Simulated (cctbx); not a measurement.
**Eu3Mg2MnSb4 with cctbx, script by script**

Library: cctbx 2025.11. The data are simulated by the first script.

## 1. Simulate the data

run.py:

```python
from cctbx import adptbx, crystal, miller, sgtbx, xray
from cctbx.array_family import flex
from iotbx.shelx import hklf
from scitbx import matrix
import scitbx.random

cs = crystal.symmetry(unit_cell=(4.975, 4.975, 15.316, 90, 90, 120), space_group_symbol='Hall: P 3 -2"')  # P3m1
atoms = [  # label, site, U (iso, or U11 U22 U33 U12 U13 U23 in A^2), occupancy
    ("Eu1", (1/3, 2/3, 0.3145), (0.0075, 0.0075, 0.0078, 0.0037, 0.0000, -0.0000), 1),
    ("Eu2", (2/3, 1/3, 0.4981), (0.0074, 0.0074, 0.0082, 0.0037, 0.0000, 0.0000), 1),
    ("Eu3", (2/3, 1/3, 0.0024), (0.0089, 0.0089, 0.0106, 0.0045, 0.0000, 0.0000), 1),
    ("Sb1", (1/3, 2/3, 0.1131), (0.0076, 0.0076, 0.0094, 0.0038, 0.0000, -0.0000), 1),
    ("Sb2", (1/3, 2/3, 0.6145), (0.0077, 0.0077, 0.0069, 0.0039, 0.0000, 0.0000), 1),
    ("Sb3", (0, 0, 0.3831), (0.0057, 0.0057, 0.0042, 0.0028, 0.0000, 0.0000), 1),
    ("Sb4", (0, 0, 0.8827), (0.0058, 0.0058, 0.0072, 0.0029, -0.0000, 0.0000), 1),
    ("Mn1", (0, 0, 0.6837), (0.0111, 0.0111, 0.0092, 0.0055, 0.0000, 0.0000), 1),
    ("Mg1", (1/3, 2/3, 0.8124), (0.0166, 0.0166, 0.0167, 0.0083, 0.0000, -0.0000), 1),
    ("Mg2", (0, 0, 0.1824), (0.0121, 0.0121, 0.0124, 0.0060, -0.0000, 0.0000), 1),
]
xs = xray.structure(crystal_symmetry=cs)
for label, site, u, occ in atoms:
    u = adptbx.u_cif_as_u_star(cs.unit_cell(), u) if isinstance(u, tuple) else u
    xs.add_scatterer(xray.scatterer(label, site=site, u=u, occupancy=occ))
xs.set_inelastic_form_factors(0.71073, "sasaki")
xs.show_summary()
p1 = xs.expand_to_p1()
ms = miller.build_set(p1, anomalous_flag=True, d_min=0.77)
flex.set_random_seed(403201)
scitbx.random.set_random_seed(403201)
ms = ms.select(flex.random_double(ms.size()) < 0.8)
i = ms.structure_factors_from_scatterers(p1, algorithm="direct").f_calc().as_intensity_array().data()
i = i / flex.sqrt(1 + 0.3 * i / flex.max(i))  # extinction
i = i * 70000 / flex.max(i)
sig = flex.sqrt(i + flex.pow2(0.06 * i) + 15 ** 2)
noise = scitbx.random.variate(scitbx.random.normal_distribution())(i.size())
data = ms.array(data=i + sig * noise, sigmas=sig).set_observation_type_xray_intensity()
with open("data.hkl", "w") as f:
    data.export_as_shelx_hklf(f)
print("reflections written:", data.size(), " <I/sigma> = %.1f" % flex.mean(data.data() / data.sigmas()))
for h, a, b in list(data.sort("data"))[:12]:
    print("%4d%4d%4d %9.1f %7.1f" % (h + (a, b)))
```

```console
$ python run.py
```

```text
Number of scatterers: 10
At special positions: 10
Unit cell: (4.975, 4.975, 15.316, 90, 90, 120)
Space group: P 3 m 1 (No. 156)
reflections written: 2394  <I/sigma> = 13.3
   2  -1   0   72729.5  4208.4
  -1   2   0   69714.8  4208.4
   1   1   0   69208.3  4208.4
  -1  -1   0   68364.8  4208.4
   1   0   4   59606.5  3290.7
   0  -1   4   56600.8  3290.7
   1  -2   0   56556.6  4208.4
  -1   1   4   56114.1  3290.7
   1  -1  -4   53793.0  3274.2
  -1   0  -4   51386.5  3274.2
  -3   3   0   47331.9  2613.3
   1   0  -6   45294.2  2530.0
```

It took 0.4 s on 1 thread of Arm Neoverse N1, with other jobs on the host, peak memory 0.07 GiB.

## 2. Symmetry

run.py:

```python
from cctbx import crystal, sgtbx, statistics
from cctbx.array_family import flex
from iotbx.shelx import hklf

p1 = crystal.symmetry(unit_cell=(4.975, 4.975, 15.316, 90, 90, 120), space_group_symbol="P 1")
raw = hklf.reader(file_name="data.hkl").as_miller_arrays(crystal_symmetry=p1, anomalous=True)[0]
print(raw.size(), "reflections to d = %.3f A" % raw.d_min())
isig = raw.data() / raw.sigmas()
print("centring   violations  <I/sigma> of those")
best = "P"
for c in "ABCIRF":
    a = raw.customized_copy(space_group_info=sgtbx.space_group_info("Hall: %s 1" % c)).sys_absent_flags().data()
    m = flex.mean(isig.select(a))
    print("%5s %10d of %5d %8.1f" % (c, (isig.select(a) > 4).count(True), a.count(True), m))
    if (isig.select(a) > 4).count(True) < 0.01 * a.count(True):
        best = c
raw = raw.select(~raw.customized_copy(space_group_info=sgtbx.space_group_info("Hall: %s 1" % best)).sys_absent_flags().data())
isig = raw.data() / raw.sigmas()
rows = []
for s in sgtbx.space_group_symbol_iterator():
    g = sgtbx.space_group(s)
    if g.conventional_centring_type_symbol() != best or not g.is_compatible_unit_cell(p1.unit_cell(), 1e-3, 0.02):
        continue
    rows.append((s, g))
print("Laue class    unique    Rint  (classes that these axes allow; Friedel mates merged)")
rint = {}
for s, g in rows:
    laue = g.build_derived_patterson_group()
    key = laue.type().hall_symbol()
    if key not in rint:
        m = raw.customized_copy(space_group_info=laue.info(), anomalous_flag=False).merge_equivalents()
        rint[key] = m.r_int()
        print("%-14s %6d %7.3f" % (laue.type().lookup_symbol(), m.array().size(), m.r_int()))
floor = min(rint.values())
good = [(s, g) for s, g in rows if rint[g.build_derived_patterson_group().type().hall_symbol()] < 2 * floor + 0.03]
top = max(g.build_derived_patterson_group().order_z() for s, g in good)
print("space group    extra absences  I>4sigma  <I/sigma>")
for s, g in good:
    laue = g.build_derived_patterson_group()
    if laue.order_z() != top:
        continue
    a = raw.customized_copy(space_group_info=g.info()).sys_absent_flags().data()
    a &= ~raw.customized_copy(space_group_info=laue.info()).sys_absent_flags().data()
    bad = (isig.select(a) > 4).count(True)
    if bad <= 0.03 * a.count(True):
        print("%-16s %8d %10d %9s  %s" % (s.universal_hermann_mauguin(), a.count(True), bad, "%.1f" % flex.mean(isig.select(a)) if a.count(True) else "-", "centric" if g.is_centric() else "acentric"))
laue = max(good, key=lambda t: t[1].build_derived_patterson_group().order_z())[1].build_derived_patterson_group()
f = raw.customized_copy(space_group_info=laue.info(), anomalous_flag=False).merge_equivalents().array().eliminate_sys_absent().f_sq_as_f()
f.set_observation_type_xray_amplitude()
bins = max(3, min(8, f.size() // 12))
f.setup_binner(n_bins=bins)
w = statistics.wilson_plot(f, {e: n / laue.order_z() for e, n in {'Eu': 3.0, 'Sb': 4.0, 'Mn': 1.0, 'Mg': 2.0}.items()}, e_statistics=True)
print("Wilson B = %.2f A^2   <|E^2-1|> = %.3f (0.968 centric, 0.736 acentric)   E^2>4: %.1f %%" % (w.wilson_b, w.mean_e_sq_minus_1, w.percent_e_sq_gt_2))
print("shell (A)         n   <I/sigma>")
m = raw.customized_copy(space_group_info=laue.info(), anomalous_flag=False).merge_equivalents().array().eliminate_sys_absent()
for b in m.setup_binner(n_bins=bins).range_used():
    sel = m.binner().selection(b)
    print("%5.2f - %4.2f %6d %8.1f" % (min(m.binner().bin_d_range(b)[0] if m.binner().bin_d_range(b)[0] > 0 else 99, 99), m.binner().bin_d_range(b)[1], sel.count(True), flex.mean((m.data() / m.sigmas()).select(sel))))
```

```console
$ python run.py
```

```text
2394 reflections to d = 0.773 A
centring   violations  <I/sigma> of those
    A       1183 of  1210     13.3
    B       1175 of  1199     13.3
    C       1168 of  1197     13.3
    I       1152 of  1175     13.3
    R       1605 of  1607     13.9
    F       1763 of  1803     13.3
Laue class    unique    Rint  (classes that these axes allow; Friedel mates merged)
P -1             1451   0.038
P 1 1 2/m         788   0.471
P -3              515   0.046
P -3 1 m          311   0.478
P -3 m 1          345   0.048
P 6/m             277   0.478
P 6/m m m         209   0.479
space group    extra absences  I>4sigma  <I/sigma>
P 3 2 1                 0          0         -  acentric
P 3 m 1                 0          0         -  acentric
P -3 m 1                0          0         -  centric
Wilson B = 0.59 A^2   <|E^2-1|> = 1.007 (0.968 centric, 0.736 acentric)   E^2>4: 4.3 %
shell (A)         n   <I/sigma>
15.32 - 1.55     56     30.1
 1.55 - 1.23     44     31.1
 1.23 - 1.07     43     32.6
 1.07 - 0.97     42     29.8
 0.97 - 0.90     43     31.3
 0.90 - 0.85     36     29.2
 0.85 - 0.81     38     28.1
 0.81 - 0.77     43     30.5
```

Time: 0.46 s.

## 3. Patterson map

run.py:

```python
from cctbx import crystal, maptbx
from iotbx.shelx import hklf

cs = crystal.symmetry(unit_cell=(4.975, 4.975, 15.316, 90, 90, 120), space_group_symbol='Hall: P 3 -2"')  # P3m1
raw = hklf.reader(file_name="data.hkl").as_miller_arrays(crystal_symmetry=cs, anomalous=True)[0]
merged = raw.eliminate_sys_absent().merge_equivalents()
fo2 = merged.array().set_observation_type_xray_intensity()
f = fo2.average_bijvoet_mates().f_sq_as_f()
pm = f.patterson_map(symmetry_flags=maptbx.use_space_group_symmetry, sharpening=True, resolution_factor=0.25)
peaks = pm.peak_search(parameters=maptbx.peak_search_parameters(min_distance_sym_equiv=0.4, max_clusters=14)).all()
top = peaks.heights()[0]
print("Patterson group", f.patterson_symmetry().space_group_info())
print("      u       v       w   height  length (A)")
for x, h in zip(peaks.sites(), peaks.heights()):
    y = [t - round(t) for t in x]
    print("%7.3f %7.3f %7.3f %8.1f %8.2f" % (x + (1000 * h / top, cs.unit_cell().length(y))))
```

```console
$ python run.py
```

```text
Patterson group P -3 m 1
      u       v       w   height  length (A)
  0.000   0.000   0.000   1000.0     0.00
  0.000   0.000   0.500    836.3     7.66
  0.333   0.667   0.385    508.0     6.56
  0.333   0.667   0.885    502.9     3.37
  0.333   0.667   0.694    240.2     5.50
  0.333   0.667   0.188    236.2     4.07
  0.000   0.000   0.302    186.4     4.62
  0.000   0.000   0.199    184.4     3.04
  0.062   0.125   0.065     58.4     1.14
  0.063   0.126   0.566     49.9     6.67
  0.118   0.236   0.973     46.7     1.10
  0.333   0.667   0.624     46.0     6.44
  0.271   0.541   0.111     44.5     3.60
  0.123   0.247   0.023     43.0     1.12
```

Time: 0.39 s.

## 4. Charge flipping

run.py:

```python
import itertools
from cctbx import crystal, maptbx
from cctbx.array_family import flex
from iotbx.shelx import hklf
from smtbx.ab_initio import charge_flipping as cf

cs = crystal.symmetry(unit_cell=(4.975, 4.975, 15.316, 90, 90, 120), space_group_symbol='Hall: P 3 -2"')  # P3m1
raw = hklf.reader(file_name="data.hkl").as_miller_arrays(crystal_symmetry=cs, anomalous=True)[0]
merged = raw.eliminate_sys_absent().merge_equivalents()
fo2 = merged.array().set_observation_type_xray_intensity()
f = fo2.average_bijvoet_mates().f_sq_as_f().resolution_filter(d_min=0.9)
p1 = f.expand_to_p1()
p1.setup_binner_counting_sorted(reflections_per_bin=max(40, p1.size() // 12))
work = p1.array(data=p1.data() / p1.amplitude_quasi_normalisations().data())
flex.set_random_seed(28747)
it = cf.weak_reflection_improved_iterator(delta=None, weak_reflection_fraction=0.1)
it.start(work, phases=flex.random_double(p1.size()) * 6.2832, f_000=0)
it.delta = 1.1 * it.rho_map.sigma()
print("cycle      R  skewness")
for n, st in enumerate(itertools.islice(it, 300)):
    if n % 25 == 0:
        print("%5d %6.3f %8.2f" % (n, st.r1_factor(), st.rho_map.skewness()))
rho = p1.phase_transfer(it.f_calc).fft_map().apply_volume_scaling()
polish = cf.low_density_elimination_iterator(constant_rho_c=rho.sigma())
polish.start(f_obs=p1, phases=it.f_calc, f_000=0)
for _ in range(8):
    next(polish)
print("origin shift          correlation  skewness")
maps = []
for fc, shift, cc in itertools.islice(cf.f_calc_symmetrisations(f, polish.f_calc, 0), 4):
    m = f.phase_transfer(fc).fft_map(symmetry_flags=maptbx.use_space_group_symmetry, resolution_factor=0.25).apply_sigma_scaling()
    maps.append((m.skewness(), cc, m))
    print("%6.3f %6.3f %6.3f %10.3f %9.2f" % (tuple(shift) + (cc, m.skewness())))
skew, cc, m = max((t for t in maps if t[1] > maps[0][1] - 0.04), key=lambda t: t[0])
print("taken: symmetry correlation %.3f, skewness %.2f" % (cc, skew))
peaks = m.peak_search(parameters=maptbx.peak_search_parameters(min_distance_sym_equiv=0.9, max_clusters=15)).all()
sps = cs.special_position_settings(min_distance_sym_equiv=0.5)
print("peak      x       y       z  mult  height/sigma")
for k, (x, h) in enumerate(zip(peaks.sites(), peaks.heights())):
    ss = sps.site_symmetry(x)
    print("Q%-3d %7.4f %7.4f %7.4f %4d %8.1f" % ((k + 1,) + tuple(t % 1 for t in ss.exact_site()) + (ss.multiplicity(), h)))
```

```console
$ python run.py
```

```text
cycle      R  skewness
    0  0.507     0.39
   25  0.408     3.78
   50  0.381     3.51
   75  0.378     3.61
  100  0.372     3.23
  125  0.389     3.64
  150  0.381     3.57
  175  0.372     3.43
  200  0.370     3.60
  225  0.369     3.48
  250  0.364     3.47
  275  0.375     3.30
origin shift          correlation  skewness
 0.240  0.099 -0.000      0.918      4.57
 0.106  0.056 -0.000      0.810      2.26
 0.240  0.099  0.000      0.918      4.57
 0.573  0.765  0.000      0.918      4.57
taken: symmetry correlation 0.918, skewness 4.57
peak      x       y       z  mult  height/sigma
Q1    0.3333  0.6667  0.8935    1     15.8
Q2    0.6667  0.3333  0.7951    1     14.3
Q3    0.6667  0.3333  0.2986    1     13.1
Q4    0.0000  0.0000  0.4945    1     11.9
Q5    0.3333  0.6667  0.4016    1     11.4
Q6    0.0000  0.0000  0.1791    1     11.3
Q7    0.3333  0.6667  0.6895    1      7.5
Q8    0.0000  0.0000  0.9853    1      7.4
Q9    0.3333  0.6667  0.1917    1      5.7
Q10   0.6667  0.3333  0.6219    1      5.6
Q11   0.0000  0.0000  0.2388    1      4.1
Q12   0.5879  0.1759  0.7074    3      3.4
Q13   0.6667  0.3333  0.1260    1      3.3
Q14   0.0000  0.0000  0.6901    1      3.2
Q15   0.2561  0.5123  0.8257    3      3.0
```

Time: 0.55 s.

## 5. Refinement (model from the peaks)

run.py:

```python
import math
from cctbx import adptbx, crystal, maptbx, sgtbx, xray
from cctbx.array_family import flex
from cctbx.xray import observations
from iotbx.shelx import hklf
from scitbx.lstbx import normal_eqns_solving
from smtbx import absolute_structure, utils
from smtbx.refinement import constraints, least_squares

cs = crystal.symmetry(unit_cell=(4.975, 4.975, 15.316, 90, 90, 120), space_group_symbol='Hall: P 3 -2"')  # P3m1
atoms = [  # label, site, U (iso, or U11 U22 U33 U12 U13 U23 in A^2), occupancy
    ("Eu1", (0.3333, 0.6667, 0.8935), 0.0200, 1),
    ("Eu2", (0.6667, 0.3333, 0.7951), 0.0200, 1),
    ("Eu3", (0.6667, 0.3333, 0.2986), 0.0200, 1),
    ("Sb1", (0, 0, 0.4945), 0.0200, 1),
    ("Sb2", (0.3333, 0.6667, 0.4016), 0.0200, 1),
    ("Sb3", (0, 0, 0.1791), 0.0200, 1),
    ("Sb4", (0.3333, 0.6667, 0.6895), 0.0200, 1),
    ("Mn1", (0, 0, 0.9853), 0.0200, 1),
    ("Mg1", (0.3333, 0.6667, 0.1917), 0.0200, 1),
    ("Mg2", (0.6667, 0.3333, 0.6219), 0.0200, 1),
]
xs = xray.structure(crystal_symmetry=cs)
for label, site, u, occ in atoms:
    u = adptbx.u_cif_as_u_star(cs.unit_cell(), u) if isinstance(u, tuple) else u
    xs.add_scatterer(xray.scatterer(label, site=site, u=u, occupancy=occ))
xs.set_inelastic_form_factors(0.71073, "sasaki")
raw = hklf.reader(file_name="data.hkl").as_miller_arrays(crystal_symmetry=cs, anomalous=True)[0]
merged = raw.eliminate_sys_absent().merge_equivalents()
fo2 = merged.array().set_observation_type_xray_intensity()
print("Rint %.3f, %d unique reflections to %.2f A" % (merged.r_int(), fo2.size(), fo2.d_min()))
for sc in xs.scatterers():
    sc.flags.set_grad_site(True)
    sc.flags.set_grad_u_aniso(sc.flags.use_u_aniso())
    sc.flags.set_grad_u_iso(sc.flags.use_u_iso())
obs = fo2.as_xray_observations()
extra = {}
rep = constraints.reparametrisation(xs, [], utils.connectivity_table(xs), **extra)
ls = least_squares.crystallographic_ls(obs, rep, weighting_scheme=least_squares.mainstream_shelx_weighting(a=0, b=0))
print("cycle     R1     wR2    GooF  max shift (A)")
for cycle in range(6):
    ls.build_up()
    r1, wr2, goof = ls.r1_factor(cutoff_factor=2)[0], ls.wR2(), ls.goof()
    old = xs.sites_cart()
    normal_eqns_solving.levenberg_marquardt_iterations(ls, n_max_iterations=3, tau=0.0001, step_threshold=1e-7)
    big = flex.max((xs.sites_cart() - old).norms())
    print("%4d %7.4f %7.4f %7.3f %9.5f" % (cycle + 1, r1, wr2, goof, big))
    ls.build_up(objective_only=True)
    if abs(ls.wR2() - wr2) < 5e-5 and big < 5e-4:
        break
ls.build_up()
print("final R1 %.4f wR2 %.4f GooF %.3f  parameters %d  data/parameter %.1f" % (ls.r1_factor(cutoff_factor=2)[0], ls.wR2(), ls.goof(), ls.n_parameters, fo2.size() / ls.n_parameters))
cov = ls.covariance_matrix_and_annotations()
su = dict(zip(cov.annotations, (math.sqrt(max(v, 0)) for v in cov.matrix.matrix_packed_u_diagonal())))
a2 = cs.unit_cell().reciprocal_parameters()[0] ** -2
print("atom        x        y        z      Ueq    occ   su(xyz)  su(Uiso or U11)")
for sc in xs.scatterers():
    s = max(su.get(sc.label + k, 0) for k in (".x", ".y", ".z"))
    npd = "" if sc.is_positive_definite_u(cs.unit_cell()) else "  NPD"
    print("%-5s %8.5f %8.5f %8.5f %8.4f %6.3f %8.5f %7.4f%s" % ((sc.label,) + sc.site + (sc.u_iso_or_equiv(cs.unit_cell()), sc.occupancy, s, su.get(sc.label + ".uiso", su.get(sc.label + ".u11", 0) * a2), npd)))
fo = fo2.f_sq_as_f()
fc = fo.structure_factors_from_scatterers(xs, algorithm="direct").f_calc()
diff = fo.f_obs_minus_f_calc(1 / math.sqrt(ls.scale_factor()), fc).average_bijvoet_mates()
m = diff.fft_map(symmetry_flags=maptbx.use_space_group_symmetry, resolution_factor=0.25).apply_volume_scaling()
print("difference map: max %.2f min %.2f rms %.2f" % (m.statistics().max(), m.statistics().min(), m.statistics().sigma()))
peaks = m.peak_search(parameters=maptbx.peak_search_parameters(min_distance_sym_equiv=0.6, max_clusters=5)).all()
near = xs.closest_distances(peaks.sites(), distance_cutoff=4)
sps = cs.special_position_settings(min_distance_sym_equiv=0.5)
for k, (x, h) in enumerate(zip(peaks.sites(), peaks.heights())):
    ss = sps.site_symmetry(x)
    print("Q%-3d %7.4f %7.4f %7.4f %4d %7.2f  %.2f A from %s" % ((k + 1,) + tuple(t % 1 for t in ss.exact_site()) + (ss.multiplicity(), h, near.smallest_distances[k], xs.scatterers()[near.i_seqs[k]].label)))
```

```console
$ python run.py
```

```text
Rint 0.042, 681 unique reflections to 0.77 A
cycle     R1     wR2    GooF  max shift (A)
   1  0.4088  0.6946  16.763   0.06811
   2  0.3652  0.6109  14.743   0.03929
   3  0.3552  0.5993  14.463   0.03091
   4  0.3480  0.5910  14.264   0.02531
   5  0.3416  0.5841  14.097   0.02197
   6  0.3354  0.5777  13.942   0.02097
final R1 0.3292 wR2 0.5716 GooF 13.794  parameters 20  data/parameter 34.0
atom        x        y        z      Ueq    occ   su(xyz)  su(Uiso or U11)
Eu1    0.33333  0.66667  0.89794   0.0106  1.000  0.00081  0.0023
Eu2    0.66667  0.33333  0.79026   0.0104  1.000  0.00065  0.0026
Eu3    0.66667  0.33333  0.29724   0.0165  1.000  0.00074  0.0029
Sb1    0.00000  0.00000  0.49399   0.0267  1.000  0.00118  0.0045
Sb2    0.33333  0.66667  0.40639   0.0001  1.000  0.00075  0.0023
Sb3    0.00000  0.00000  0.18244   0.0058  1.000  0.00105  0.0026
Sb4    0.33333  0.66667  0.68570   0.0242  1.000  0.00144  0.0039
Mn1    0.00000  0.00000  0.98469   0.0226  1.000  0.00293  0.0081
Mg1    0.33333  0.66667  0.18639   0.0088  1.000  0.00633  0.0135
Mg2    0.66667  0.33333  0.60943   0.0177  1.000  0.00538  0.0136
difference map: max 94.88 min -51.05 rms 6.24
Q1    0.6667  0.3333  0.7930    1  104.65  0.04 A from Eu2
Q2    0.3333  0.6667  0.4107    1  101.12  0.07 A from Sb2
Q3    0.6667  0.3333  0.2953    1  100.79  0.03 A from Eu3
Q4    0.0000  0.0000  0.1657    1   95.46  0.26 A from Sb3
Q5    0.3333  0.6667  0.9109    1   94.02  0.20 A from Eu1
```

Time: 0.82 s.

Figures of merit this high mean that the model is still wrong or incomplete.

[Logs are printed without paths, hosts, clocks, repeated set-up lines and the standing remarks that a program may print on its own settings, such as how far it seeks lower states.]
